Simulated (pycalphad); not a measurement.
Computed with pycalphad from the COST 507 light-alloy database (1999), at 1 atm. No gas phase is included, though pure Al would boil below 3050 K. These are 1990s assessments: newer ones move some temperatures and phases. Diffusion is slow at the low end, where real alloys seldom reach equilibrium.

Question: How does the equilibrium phase assembly of Al-33.6Ta (at.%) change on cooling from 3050 K to 500 K?

Answer: 
```
T (K)           phases above          phases below
------  --------------------  --------------------
1861.9                LIQUID    AL3M_D022 + LIQUID
1826.6    AL3M_D022 + LIQUID  AL3M_D022 + AL3TA2_H
1498.1  AL3M_D022 + AL3TA2_H  AL3M_D022 + AL3TA2_L
```
Changes were sought between steps of 50 K, so a narrower field can be missed.

Database names, with the compositions (at.%) that they take in these runs: AL3M_D022: Al 75 Ta 25; AL3TA2_H: Al 60 Ta 40; AL3TA2_L: Al 60 Ta 40.
